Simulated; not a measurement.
## (ScN)1(HfN)3 [001] superlattice, started as rocksalt type: from the cell to its phonons

How does (ScN)1(HfN)3 [001] superlattice, started as rocksalt type vibrate, and is this structure a minimum?

Calculated with an electronic-structure code; DFT PBE, scalar-relativistic, plane waves, PAW.

The structure was built from a prototype and need not be the compound's stable phase.

### 1. Set-up

Symmetry: P4/mmm, No. 123, tetragonal system. The conventional cell has a = 3.193 Å, b = 3.193 Å, c = 9.030 Å, α = 90.00°, β = 90.00°, γ = 90.00°. Nearest to Hf lie 6 N at 2.26 Å. Nearest to N lie 2 Hf at 2.26 Å and 4 Sc at 2.26 Å. Nearest to N lie 5 Hf at 2.26 Å and 1 Sc at 2.26 Å. Nearest to N lie 6 Hf at 2.26 Å. Nearest to Sc lie 6 N at 2.26 Å. Farther neighbours and most contacts between anions are not listed.

Coordinates:

```xyz
8
Lattice="2.2575 2.2575 0.0000 -2.2575 2.2575 0.0000 0.0000 0.0000 9.0300" Properties=species:S:1:pos:R:3 pbc="T T T"
Hf    0.0000    2.2575    2.2575
Hf    0.0000    0.0000    4.5150
Hf    0.0000    2.2575    6.7725
N     0.0000    2.2575    0.0000
N     0.0000    0.0000    2.2575
N     0.0000    2.2575    4.5150
N     0.0000    0.0000    6.7725
Sc    0.0000    0.0000    0.0000
```

### 2. Bringing the structure to rest

Harmonic phonons are second derivatives at a point where the forces vanish, and they are wanted at zero stress, so atoms and cell are relaxed first.

input.yaml

```yaml
crystal:
  lattice:
    - [2.2575, 2.2575, 0.0]
    - [-2.2575, 2.2575, 0.0]
    - [0.0, 0.0, 9.03]
  atoms:
    - { symbol: Hf, position: [0.5, 0.5, 0.25] }
    - { symbol: Hf, position: [0.0, 0.0, 0.5] }
    - { symbol: Hf, position: [0.5, 0.5, 0.75] }
    - { symbol: "N", position: [0.5, 0.5, 0.0] }
    - { symbol: "N", position: [0.0, 0.0, 0.25] }
    - { symbol: "N", position: [0.5, 0.5, 0.5] }
    - { symbol: "N", position: [0.0, 0.0, 0.75] }
    - { symbol: Sc, position: [0.0, 0.0, 0.0] }
kpoints:
  mp_grid: { grid: [12, 12, 4] }
hamiltonian:
  xc: pbe
scf:
  occupations: { method: gaussian, width: 0.1 }
output:
  forces: true
  stress: true
  eigenvalues: true
relax:
  adjacent_minimum: "off"
  f_tol: 0.005
  max_steps: 80
  cell: { stress_tol: 0.05 }
```

On the command line:

```
$ dft run input.yaml --threads 8 --pin off --max-ram 14336MiB --backend cpu --events-out ev --progress --plain --runs-dir out
```

Numbers of over 12 decimals in the logs are rounded to 6 here.

The program printed:

```text
Engine: dft, x86_64-unknown-linux-gnu
Pseudopotentials: kind: paw
Pseudopotential: Hf, paw, valence charge 26, recommended cutoff 420 eV (normal), Hf.paw
Pseudopotential: N, paw, valence charge 5, recommended cutoff 420 eV (normal), N.paw
Pseudopotential: Sc, paw, valence charge 11, recommended cutoff 420 eV (normal), Sc.paw
Functional definition: PBE
  parameter kappa = 0.804
  parameter beta = 0.066725
  exchange = pbe_x(kappa = kappa, mu = beta*pi^2/3)
  correlation = pbe_c(beta = beta)
Crystal: 8 atoms, lattice volume = 92.039 Å³
Basis set: ecut = 420 eV, 1815 PW (Γ), exchange–correlation on 48×48×128 points (8 copies of the dense FFT grid, shifted against one another)
Bands: 66, of which v1, the nominal top of the filled ones, is band 55 counted from 1 (54 counted from 0)
Symmetry: 16 space group operations
Space group: P4/mmm (ITA 123), of the structure as read, at distance tolerance 4.5e-5 Å
k-points: 84 of 576
Non-local potential: Hf, projectors of the file, l = 0: 3, l = 1: 2, l = 2: 2, l = 3: 3
Non-local potential: N, projectors of the file, l = 0: 2, l = 1: 2, l = 2: 1
Non-local potential: Sc, projectors of the file, l = 0: 3, l = 1: 2, l = 2: 3, l = 3: 1
PAW form: soft (Blöchl's): semilocal exchange-correlation on the pseudo side does not see the compensation charge
PAW one-centre angular grid: Hf, 590 points (default); XC on 64 Gauss nodes
PAW one-centre angular grid: N, 110 points (default); XC on 64 Gauss nodes
PAW one-centre angular grid: Sc, 590 points (default); XC on 64 Gauss nodes
Initial density: superposition of atomic densities (neutral atoms: chi_scale 0, normalization atom), corrected by the library's trained network
Initial wavefunctions: pseudopotential atomic-orbital guess
Functional: x = pbe(κ = 0.804, μ = 0.219515), c = pbe(β = 0.066725)
SCF iter   1: F=—  HF=-50850.028397 eV  |F-HF|=—  |Δ(HF+E_count)|=         —  Δρ=4.12e-3  dr2=2.22e-2  ethr=1.77e-3  ⟨swp⟩=4.4  Hψ=16583  notcnv=0  defer=17
preconditioner: auto → Kerker (q_TF=auto, 2.806 Å⁻¹)  [metal: Δε(μ)=0.008 eV  Ē_g=17.872 eV  σ=0.100 eV  W_gap=0.05  n_scr=32 (ndim 8)  ℏωp=38.9 eV  f_vac=0.000  D(μ)=1.79/eV (n_scr^D=4)]
SCF iter   2: F=—  HF=-50850.023650 eV  |F-HF|=—  |Δ(HF+E_count)|=   4.75e-3  Δρ=1.36e-3  dr2=2.91e-3  ethr=2.04e-5  ⟨swp⟩=2.0  Hψ=9252  notcnv=0  defer=32
SCF iter   3: F=—  HF=-50850.023127 eV  |F-HF|=—  |Δ(HF+E_count)|=   5.23e-4  Δρ=6.97e-4  dr2=7.43e-4  ethr=2.67e-6  ⟨swp⟩=2.0  Hψ=5663  notcnv=0  defer=32
SCF iter   4: F=—  HF=-50850.023011 eV  |F-HF|=—  |Δ(HF+E_count)|=   1.16e-4  Δρ=1.85e-4  dr2=3.02e-5  ethr=6.82e-7  ⟨swp⟩=2.0  Hψ=9681  notcnv=0  defer=32
SCF iter   5: F=—  HF=-50850.023018 eV  |F-HF|=—  |Δ(HF+E_count)|=   6.53e-6  Δρ=5.83e-5  dr2=8.35e-6  ethr=2.77e-8  ⟨swp⟩=2.2  Hψ=9758  notcnv=0  defer=32
SCF iter   6: F=—  HF=-50850.023014 eV  |F-HF|=—  |Δ(HF+E_count)|=   4.27e-6  Δρ=3.08e-5  dr2=3.11e-6  ethr=7.66e-9  ⟨swp⟩=2.1  Hψ=7663  notcnv=0  defer=32
SCF iter   7: F=—  HF=-50850.023013 eV  |F-HF|=—  |Δ(HF+E_count)|=   2.90e-7  Δρ=1.59e-5  dr2=1.01e-6  ethr=2.85e-9  ⟨swp⟩=2.1  Hψ=7042  notcnv=0  defer=32
SCF iter   8: F=—  HF=-50850.023013 eV  |F-HF|=—  |Δ(HF+E_count)|=   8.42e-8  Δρ=8.50e-6  dr2=2.51e-7  ethr=9.25e-10  ⟨swp⟩=2.0  Hψ=8147  notcnv=0  defer=32
SCF iter   9: F=-50850.023013 eV  HF=-50850.023013 eV  |F-HF|=1.77e-8  |Δ(HF+E_count)|=   3.12e-8  Δρ=2.87e-6  dr2=1.34e-8  ethr=9.17e-11  ⟨swp⟩=9.4  Hψ=23793  notcnv=0
SCF 1 converged in 9 iterations: F = -50850.023013 eV  dr2 = 1.34e-8
  greatest PAW one-centre occupation: 0.998 electrons in one spin orbital (limit 2), on the Hf atom at site 2 (counted from 0), in its partial waves of l = 0
relax step   1: F+E_penalty+E_count = -50850.02301325 eV  Δ(F+E_penalty+E_count) = +0.000e0 eV  max|allowed force component| = 4.758e-1 eV/Å  Δτ_max = 0.0000 Å  P = +3.523 GPa  Ω = 92.039 Å³  (9 SCF iters, dr2 threshold 1.00e-7 eV, accepted)
Crystal: 8 atoms, lattice volume = 93.874 Å³
Basis set: ecut = 420 eV, 1831 PW (Γ), exchange–correlation on 48×48×128 points (8 copies of the dense FFT grid, shifted against one another)
Initial density: handed on by an earlier stage of this run
Initial wavefunctions: those handed on with the density
iter 1 solved again at ethr=1.46e-4 eV; its pass at ethr=3.10e-3 eV (dr2=1.59e-1 eV) is discarded
SCF iter   1: F=—  HF=-50850.065381 eV  |F-HF|=—  |Δ(HF+E_count)|=         —  Δρ=6.13e-3  dr2=1.59e-1  ethr=1.46e-4  ⟨swp⟩=1.3  Hψ=24850  notcnv=0  defer=1
preconditioner: auto → Kerker (q_TF=auto, 2.797 Å⁻¹)  [metal: Δε(μ)=0.025 eV  Ē_g=17.819 eV  σ=0.100 eV  W_gap=0.14  n_scr=32 (ndim 8)  ℏωp=38.5 eV  f_vac=0.000  D(μ)=1.92/eV (n_scr^D=4)]
SCF iter   2: F=—  HF=-50850.054614 eV  |F-HF|=—  |Δ(HF+E_count)|=   1.08e-2  Δρ=2.97e-3  dr2=6.17e-2  ethr=1.46e-4  ⟨swp⟩=1.4  Hψ=5582  notcnv=0
SCF iter   3: F=—  HF=-50850.049031 eV  |F-HF|=—  |Δ(HF+E_count)|=   5.58e-3  Δρ=1.22e-3  dr2=1.02e-2  ethr=5.66e-5  ⟨swp⟩=1.4  Hψ=5605  notcnv=0
SCF iter   4: F=—  HF=-50850.047939 eV  |F-HF|=—  |Δ(HF+E_count)|=   1.09e-3  Δρ=6.98e-4  dr2=1.30e-3  ethr=9.37e-6  ⟨swp⟩=2.0  Hψ=8304  notcnv=0
SCF iter   5: F=—  HF=-50850.047541 eV  |F-HF|=—  |Δ(HF+E_count)|=   3.98e-4  Δρ=4.55e-4  dr2=3.64e-4  ethr=1.19e-6  ⟨swp⟩=2.0  Hψ=8418  notcnv=0
SCF iter   6: F=—  HF=-50850.047515 eV  |F-HF|=—  |Δ(HF+E_count)|=   2.55e-5  Δρ=1.60e-4  dr2=3.01e-5  ethr=3.34e-7  ⟨swp⟩=2.0  Hψ=9166  notcnv=0
SCF iter   7: F=—  HF=-50850.047512 eV  |F-HF|=—  |Δ(HF+E_count)|=   3.90e-6  Δρ=5.89e-5  dr2=7.81e-6  ethr=2.76e-8  ⟨swp⟩=2.0  Hψ=10124  notcnv=0
SCF iter   8: F=—  HF=-50850.047511 eV  |F-HF|=—  |Δ(HF+E_count)|=   7.00e-7  Δρ=2.62e-5  dr2=6.75e-7  ethr=7.34e-10  ⟨swp⟩=6.0  Hψ=27487  notcnv=0
SCF iter   9: F=-50850.047510 eV  HF=-50850.047510 eV  |F-HF|=5.40e-7  |Δ(HF+E_count)|=   4.15e-7  Δρ=1.62e-5  dr2=2.26e-7  ethr=6.20e-10  ⟨swp⟩=5.7  Hψ=22918  notcnv=0
SCF 2 converged in 9 iterations: F = -50850.047510 eV  dr2 = 2.26e-7
relax step   2: F+E_penalty+E_count = -50850.04750994 eV  Δ(F+E_penalty+E_count) = -2.450e-2 eV  max|allowed force component| = 1.076e-1 eV/Å  Δτ_max = 0.0304 Å  P = -1.678 GPa  Ω = 93.874 Å³  energy of the carried Pulay correction = -5.368e-3 eV  (9 SCF iters, dr2 threshold 8.00e-7 eV, accepted)
Crystal: 8 atoms, lattice volume = 93.370 Å³
iter 1 solved again at ethr=4.77e-6 eV; its pass at ethr=3.10e-3 eV (dr2=5.20e-3 eV) is discarded
SCF iter   1: F=—  HF=-50850.053588 eV  |F-HF|=—  |Δ(HF+E_count)|=         —  Δρ=1.13e-3  dr2=5.00e-3  ethr=4.77e-6  ⟨swp⟩=2.0  Hψ=21558  notcnv=0
preconditioner: auto → Kerker (q_TF=auto, 2.800 Å⁻¹)  [metal: Δε(μ)=0.025 eV  Ē_g=17.855 eV  σ=0.100 eV  W_gap=0.14  n_scr=32 (ndim 8)  ℏωp=38.6 eV  f_vac=0.000  D(μ)=1.86/eV (n_scr^D=4)]
SCF iter   2: F=—  HF=-50850.053225 eV  |F-HF|=—  |Δ(HF+E_count)|=   3.63e-4  Δρ=5.10e-4  dr2=1.97e-3  ethr=4.58e-6  ⟨swp⟩=1.3  Hψ=5587  notcnv=0
SCF iter   3: F=—  HF=-50850.053069 eV  |F-HF|=—  |Δ(HF+E_count)|=   1.56e-4  Δρ=2.22e-4  dr2=3.89e-4  ethr=1.81e-6  ⟨swp⟩=1.4  Hψ=5594  notcnv=0
SCF iter   4: F=—  HF=-50850.053067 eV  |F-HF|=—  |Δ(HF+E_count)|=   2.19e-6  Δρ=1.50e-4  dr2=5.31e-5  ethr=3.57e-7  ⟨swp⟩=2.0  Hψ=8450  notcnv=0
SCF iter   5: F=—  HF=-50850.053051 eV  |F-HF|=—  |Δ(HF+E_count)|=   1.55e-5  Δρ=8.44e-5  dr2=1.31e-5  ethr=4.87e-8  ⟨swp⟩=2.0  Hψ=8391  notcnv=0
SCF iter   6: F=—  HF=-50850.053049 eV  |F-HF|=—  |Δ(HF+E_count)|=   2.59e-6  Δρ=3.04e-5  dr2=1.58e-6  ethr=1.20e-8  ⟨swp⟩=2.0  Hψ=9266  notcnv=0
SCF iter   7: F=-50850.053049 eV  HF=-50850.053049 eV  |F-HF|=1.65e-7  |Δ(HF+E_count)|=   8.91e-8  Δρ=1.25e-5  dr2=1.74e-7  ethr=7.34e-10  ⟨swp⟩=7.3  Hψ=24855  notcnv=0
SCF 3 converged in 7 iterations: F = -50850.053049 eV  dr2 = 1.74e-7
relax step   3: F+E_penalty+E_count = -50850.05304860 eV  Δ(F+E_penalty+E_count) = -5.539e-3 eV  max|allowed force component| = 5.719e-2 eV/Å  Δτ_max = 0.0043 Å  P = -0.324 GPa  Ω = 93.370 Å³  energy of the carried Pulay correction = -3.904e-3 eV  (7 SCF iters, dr2 threshold 8.00e-7 eV, accepted)
[...]
relax step   4: F+E_penalty+E_count = -50850.05389476 eV  Δ(F+E_penalty+E_count) = -8.462e-4 eV  max|allowed force component| = 1.047e-2 eV/Å  Δτ_max = 0.0042 Å  P = +0.045 GPa  Ω = 93.239 Å³  energy of the carried Pulay correction = -3.521e-3 eV  (7 SCF iters, dr2 threshold 7.97e-7 eV, accepted)
[...]
relax step   5: F+E_penalty+E_count = -50850.05385091 eV  Δ(F+E_penalty+E_count) = +4.384e-5 eV  max|allowed force component| = 2.929e-3 eV/Å  Δτ_max = 0.0012 Å  P = -0.002 GPa  Ω = 93.259 Å³  energy of the carried Pulay correction = -3.580e-3 eV  (8 SCF iters, dr2 threshold 8.47e-9 eV, accepted)
[...]
relax step   6: F+E_penalty+E_count = -50850.05762457 eV  Δ(F+E_penalty+E_count) = -3.774e-3 eV  max|allowed force component| = 2.837e-3 eV/Å  Δτ_max = 0.0000 Å  P = +0.048 GPa  Ω = 93.259 Å³  stress off target by 6.63e-2 GPa  SCF on the basis re-selected at this cell (its energy is not comparable with the rows above)  (7 SCF iters)
[...]
relax step   7: F+E_penalty+E_count = -50850.05757991 eV  Δ(F+E_penalty+E_count) = +4.466e-5 eV  max|allowed force component| = 1.365e-4 eV/Å  Δτ_max = 0.0002 Å  P = +0.000 GPa  Ω = 93.276 Å³  energy of the carried Pulay correction = -4.954e-5 eV  (6 SCF iters, dr2 threshold 1.10e-8 eV, accepted)
iter 1 solved again at ethr=3.37e-8 eV; its pass at ethr=3.10e-3 eV (dr2=3.68e-5 eV) is discarded
SCF iter   1: F=—  HF=-50850.057579 eV  |F-HF|=—  |Δ(HF+E_count)|=         —  Δρ=7.55e-6  dr2=1.70e-8  ethr=3.37e-8  ⟨swp⟩=3.4  Hψ=33113  notcnv=0
preconditioner: auto → Kerker (q_TF=auto, 2.800 Å⁻¹)  [metal: Δε(μ)=0.012 eV  Ē_g=17.863 eV  σ=0.100 eV  W_gap=0.07  n_scr=32 (ndim 8)  ℏωp=38.6 eV  f_vac=0.000  D(μ)=1.86/eV (n_scr^D=4)]
SCF iter   2: F=—  HF=-50850.057635 eV  |F-HF|=—  |Δ(HF+E_count)|=   5.64e-5  Δρ=3.19e-6  dr2=5.90e-9  ethr=1.56e-11  ⟨swp⟩=3.7  Hψ=15154  notcnv=0
SCF iter   3: F=—  HF=-50850.057635 eV  |F-HF|=—  |Δ(HF+E_count)|=   2.40e-9  Δρ=2.16e-6  dr2=3.46e-9  ethr=5.42e-12  ⟨swp⟩=1.0  Hψ=5548  notcnv=0
SCF iter   4: F=—  HF=-50850.057635 eV  |F-HF|=—  |Δ(HF+E_count)|=   2.17e-9  Δρ=6.36e-7  dr2=8.33e-10  ethr=3.17e-12  ⟨swp⟩=2.0  Hψ=8230  notcnv=0
SCF iter   5: F=—  HF=-50850.057635 eV  |F-HF|=—  |Δ(HF+E_count)|=    0.00e0  Δρ=3.35e-7  dr2=1.48e-10  ethr=1.00e-12  ⟨swp⟩=2.0  Hψ=9841  notcnv=0
SCF iter   6: F=-50850.057635 eV  HF=-50850.057635 eV  |F-HF|=4.37e-11  |Δ(HF+E_count)|=    0.00e0  Δρ=1.42e-7  dr2=4.96e-11  ethr=1.00e-12  ⟨swp⟩=5.9  Hψ=23248  notcnv=0
SCF 8 converged in 6 iterations: F = -50850.057635 eV  dr2 = 4.96e-11
relax step   8: F+E_penalty+E_count = -50850.05763496 eV  Δ(F+E_penalty+E_count) = -5.505e-5 eV  max|allowed force component| = 7.693e-5 eV/Å  Δτ_max = 0.0000 Å  P = +0.001 GPa  Ω = 93.276 Å³  stress off target by 1.87e-3 GPa  SCF on the basis re-selected at this cell (its energy is not comparable with the rows above)  (6 SCF iters)
basis re-selected at this cell: Δ(F+E_penalty+E_count) = -5.505e-5 eV, ΔP = +0.000 GPa vs the last step (what re-selecting the basis moved, of the pressure what is left beyond the Pulay correction that the steps carried, after the strain that the cell walked since its last selection, with what the two solves' SCF thresholds leave and, on support functions, any second-order correction that the steps lacked; it is no m [...]
SCF converged after 6 iterations
Free energy (F): -50850.057635 eV
Harris-Foulkes:  -50850.057635 eV  (|F-HF|=4.37e-11)
Internal energy: -50850.048342 eV  (E = F + TS)
E sigma→0 (E₀):  -50850.052989 eV
Entropy (-TS):   -0.009293 eV (-1.162 meV/atom)
Fermi energy:    21.132048 eV
--- Per-component energies (eV) ---
  E_band       = 306.933191
  E_kinetic    = 2061.693408
  E_local      = -17014.014440  (includes V_loc(G=0)·N_el)
  E_nonlocal   = -3469.595937
  E_hartree    = 7945.345514
  E_xc         = -1251.075771
  E_vxc        = -1242.383126  (∫ρ·V_xc dr)
  E_paw        = -22245.564599  (= ΣΔE_a)
  E_vpaw       = 4080.542001  (= ΣTr[D̂ρ^β])
  E_aug_tail   = 0.000393  (compensation charges beyond the density's cutoff)
  E_ewald      = -16876.836911
  E_smearing   = -0.009293  (= −TS)
  E_closure    = 0.000000  (closes the sum)
  Σ components = -50850.057635   (vs F -50850.057635, Δ=0.00e0)
--- Forces (eV/Å), atoms counted from 1 ---
  atom   1  Hf    -0.00000000     0.00000000     0.00007144
  atom   2  Hf     0.00000000    -0.00000000     0.00000000
  atom   3  Hf    -0.00000000     0.00000000    -0.00007144
  atom   4  N      0.00000000    -0.00000000     0.00000000
  atom   5  N      0.00000000    -0.00000000     0.00007693
  atom   6  N     -0.00000000     0.00000000     0.00000000
  atom   7  N      0.00000000     0.00000000    -0.00007693
  atom   8  Sc    -0.00000000     0.00000000     0.00000000
  max |Σ_I F_I| component: 3.25e-19 eV/Å
--- Stress (GPa, compression-positive) ---
        0.001842       0.000000       0.000000
        0.000000       0.001842       0.000000
        0.000000       0.000000      -0.001865
  P = ⅓ Tr σ = 0.0006 GPa (0.006 kbar)
--- Band table (eV; the first three rows and the last of 84) ---
  k-point 0: bands = [... 51 lower, 18.5775, 18.6373, 18.6373, 18.8777, 19.5682, 21.1831, 21.1831, 21.4528, ... 7 higher]
  k-point 1: bands = [... 51 lower, 17.9500, 18.4879, 18.4879, 18.6552, 19.8481, 21.3266, 21.5254, 21.5254, ... 7 higher]
  k-point 2: bands = [... 51 lower, 18.0214, 18.3050, 18.3050, 18.4773, 20.1016, 21.1670, 22.3204, 22.3204, ... 7 higher]
  k-point 83: bands = [... 51 lower, 16.8057, 16.8385, 19.9835, 19.9835, 20.0241, 20.0241, 24.8480, 24.8480, ... 7 higher]
--- Relaxed structure (6 steps of the walk, 6 accepted, 2 SCFs on fresh bases) ---
  F+E_penalty+E_count = -50850.05763496 eV   max|allowed force component| = 7.693e-5 eV/Å   (the final SCF, on the basis selected at the relaxed cell)
  cell:  # Å, volume = 93.2764 Å³
    - [2.270383, 2.270383, 0.0]
    - [-2.270383, 2.270383, 0.0]
    - [0.0, 0.0, 9.047808]
  atoms:
    - { symbol: Hf, position: [0.5, 0.5, 0.245617] }
    - { symbol: Hf, position: [0, 0, 0.5] }
    - { symbol: Hf, position: [0.5, 0.5, 0.754383] }
    - { symbol: N, position: [0.5, 0.5, 0] }
    - { symbol: N, position: [0, 0, 0.248685] }
    - { symbol: N, position: [0.5, 0.5, 0.5] }
    - { symbol: N, position: [0, 0, 0.751315] }
    - { symbol: Sc, position: [0, 0, 0] }
```

It took 40 s on 8 threads of Intel Xeon Platinum 8488C (Sapphire Rapids), shared host; peak memory 0.95 GiB; 4.9 min of CPU time.

This run has no spin polarisation although its electron count is odd.

Relaxation path:

```csv
step,energy less that of the first step (eV),largest force component (eV/Å),pressure (GPa),volume (Å³)
1,0.0000,0.4758,3.52,92.04
2,-0.0245,0.1076,-1.68,93.87
3,-0.0300,0.0572,-0.32,93.37
4,-0.0309,0.0105,0.05,93.24
5,-0.0308,0.0029,0.00,93.26
6*,-0.0346,0.0028,0.05,93.26
7,-0.0346,0.0001,0.00,93.28
8*,-0.0346,0.0001,0.00,93.28
```

Relaxation steps marked * repeat the geometry before them on a plane-wave basis chosen anew for their cell, so energy and pressure can jump there.

Forces are held to the 16 operations that the run works with; a distortion that breaks them can't arise in this run.

```csv
"conventional cell, symmetrised",before,after,change
a (Å),3.193,3.211,+0.6 %
b (Å),3.193,3.211,+0.6 %
c (Å),9.030,9.048,+0.2 %
volume (Å³/atom),11.50,11.66,+1.3 %
```

The atoms that moved most (Å, as changes of fractional coordinates times the final cell):

```csv
atom,dx,dy,dz,length
Hf1,0.000,0.000,-0.040,0.040
Hf3,0.000,0.000,0.040,0.040
N5,0.000,0.000,-0.012,0.012
N7,0.000,0.000,0.012,0.012
```

Final coordinates:

```xyz
8
Lattice="2.2704 2.2704 0.0000 -2.2704 2.2704 0.0000 0.0000 0.0000 9.0478" Properties=species:S:1:pos:R:3 pbc="T T T"
Hf    0.0000    2.2704    2.2223
Hf    0.0000    0.0000    4.5239
Hf    0.0000    2.2704    6.8255
N     0.0000    2.2704    0.0000
N     0.0000    0.0000    2.2501
N     0.0000    2.2704    4.5239
N     0.0000    0.0000    6.7978
Sc    0.0000    0.0000    0.0000
```

Numbers from this step:

```yaml
pressure: 6.06e-4 GPa
volume_per_atom: 11.66 Å³
gap_on_the_k_mesh: 0 eV
```

In this step the volume went from 11.50 to 11.66 Å³/atom.

### 3. Relaxing to small forces for the phonons

Phonons need a cell at rest on their own settings, so the relaxation is repeated with tight tolerances on forces and stress, using the mesh and the filling of the phonon run that follows.

input.yaml

```yaml
crystal:
  lattice:
    - [2.2703831128, 2.2703831128, 0.0]
    - [-2.2703831128, 2.2703831128, 0.0]
    - [0.0, 0.0, 9.0478083784]
  atoms:
    - { symbol: Hf, position: [0.5, 0.5, 0.2456173269] }
    - { symbol: Hf, position: [0.0, 0.0, 0.5] }
    - { symbol: Hf, position: [0.5, 0.5, 0.7543826731] }
    - { symbol: "N", position: [0.5, 0.5, 0.0] }
    - { symbol: "N", position: [0.0, 0.0, 0.2486845571] }
    - { symbol: "N", position: [0.5, 0.5, 0.5] }
    - { symbol: "N", position: [0.0, 0.0, 0.7513154429] }
    - { symbol: Sc, position: [0.0, 0.0, 0.0] }
kpoints:
  mp_grid: { grid: [12, 12, 4] }
hamiltonian:
  xc: pbe
scf:
  occupations: { method: methfessel_paxton, width: 0.2 }
output:
  forces: true
  stress: true
  eigenvalues: true
relax:
  adjacent_minimum: "off"
  f_tol: 0.001
  max_steps: 60
  cell: { stress_tol: 0.01 }
```

The program printed:

```text
[...]
Crystal: 8 atoms, lattice volume = 93.276 Å³
Basis set: ecut = 420 eV, 1831 PW (Γ), exchange–correlation on 48×48×128 points (8 copies of the dense FFT grid, shifted against one another)
Bands: 66, of which v1, the nominal top of the filled ones, is band 55 counted from 1 (54 counted from 0)
Symmetry: 16 space group operations
[...]
k-points: 84 of 576
[...]
- [2.270529, 2.270529, 0.0]
    - [-2.270529, 2.270529, 0.0]
    - [0.0, 0.0, 9.046235]
  atoms:
    - { symbol: Hf, position: [0.5, 0.5, 0.245644] }
    - { symbol: Hf, position: [0, 0, 0.5] }
    - { symbol: Hf, position: [0.5, 0.5, 0.754356] }
    - { symbol: N, position: [0.5, 0.5, 0.0] }
    - { symbol: N, position: [0, 0, 0.248701] }
    - { symbol: N, position: [0.5, 0.5, 0.5] }
    - { symbol: N, position: [0, 0, 0.751299] }
    - { symbol: Sc, position: [0, 0, 0.0] }
[key lines of the parts left out:]
SCF converged after 8 iterations
Free energy (F): -50850.051994 eV
Fermi energy:    21.131828 eV
P = ⅓ Tr σ = 0.0048 GPa (0.048 kbar)
```

The job ended after 15 s (8 threads; peak memory 0.95 GiB; 1.9 min of CPU time).

Little changed from the start: no atom moved by 0.005 Å and no cell edge by 0.1 %.

This step gave:

```
pressure : 0.004839 GPa
```

The largest force component left is 0.89 meV/Å and the pressure is 0.005 GPa, within the tolerances set. The cell now holds 11.66 Å³/atom.

[end of part 1 of 2]

[Logs are printed without paths, hosts, clocks, repeated set-up lines and the standing remarks that a program may print on its own settings, such as how far it seeks lower states.]

[Hosts, paths, dates, database ids (printed as entryN), source tags and the programs' standing remarks are cut or masked in the printed files.]
